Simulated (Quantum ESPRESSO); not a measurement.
```
Li7Br3O2
1.0
   -1.99138     1.99138    10.87491
    1.99138    -1.99138    10.87491
    1.99138     1.99138   -10.87491
Li Br O
7 3 2
Cartesian
  1.99138   0.00000   2.02882
  0.00000   1.99138   8.84609
  0.00000   1.99138   2.02882
  1.99138   0.00000   8.84609
  0.00000   0.00000   3.93715
  0.00000   0.00000  17.81268
  0.00000   0.00000   0.00000
  0.00000   0.00000  10.87492
  0.00000   0.00000  14.99085
  0.00000   0.00000   6.75898
  0.00000   0.00000  19.74428
  0.00000   0.00000   2.00555
```
The cell comes from the Materials Project (a computed structure). It is Li7Br3O2 in I4/mmm; whether this form has been observed was not checked. Stability against distortions was not tested. Forces on the atoms reach 0.10 eV/Å at this level.

A lattice sum over point charges, one formal value an element (Li +1, Br -1, O -2), with no Sternheimer factor, costs far less than a self-consistent run. Taken along the main axis of each site's self-consistent tensor, it gives:

```
site                    V along that axis, point charges (a.u.)
----------------------  ---------------------------------------
Li1 (atoms 1, 2, 3, 4)                                   -0.100
Li2 (atoms 5, 6)                                         -0.058
Li3 (atom 7)                                             -0.096
Br1 (atom 8)                                              0.001
```

Task: How do the values of the PAW reconstruction of the field gradient on a scalar-relativistic PBE ground state (a modified build of Quantum ESPRESSO, JTH datasets) compare?

Result: 
```csv
site,"Vzz, PAW (a.u.)",PAW over point charges
Li1,-0.064,0.6
Li2,-0.036,0.6
Li3,-0.062,0.6
Br1,0.061,–
```
  Cores are frozen. Against all-electron runs on small test molecules, this scheme's |Vzz| missed by +6 % on Li, −5 % on Br.
